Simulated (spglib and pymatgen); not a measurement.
```cif
data_As4Dy4
_chemical_formula_sum 'Dy4 As4'
_space_group_name_H-M_alt 'Fm-3m'
_space_group_IT_number 225
_space_group_name_Hall '-F 4 2 3'
_cell_length_a 5.80653
_cell_length_b 5.80653
_cell_length_c 5.80653
_cell_angle_alpha 90.000
_cell_angle_beta 90.000
_cell_angle_gamma 90.000
loop_
_atom_site_label
_atom_site_type_symbol
_atom_site_symmetry_multiplicity
_atom_site_Wyckoff_symbol
_atom_site_fract_x
_atom_site_fract_y
_atom_site_fract_z
_atom_site_occupancy
Dy1 Dy 4 b 0.50000 0.50000 0.50000 1
As1 As 4 a 0.00000 0.00000 0.00000 1
```

**Question.** Describe the stacking of atomic layers parallel to (110) and the surface mesh of an ideal cut.

**Answer.** Surface mesh 4.106 Å × 5.807 Å, angle 90.0°, area 23.84 Å². The stacking repeats (up to a lateral shift) every 2.053 Å. Layers (atoms within 0.1 Å grouped), per mesh:

```csv
layer,height (Å),atoms,gap to next (Å)
1,0.00,As Dy,2.05
```

The structure is the DFT-relaxed one (GGA, GGA+U or r2SCAN) of Materials Project entry mp-2627. By spglib and pymatgen, symprec 0.01 Å.
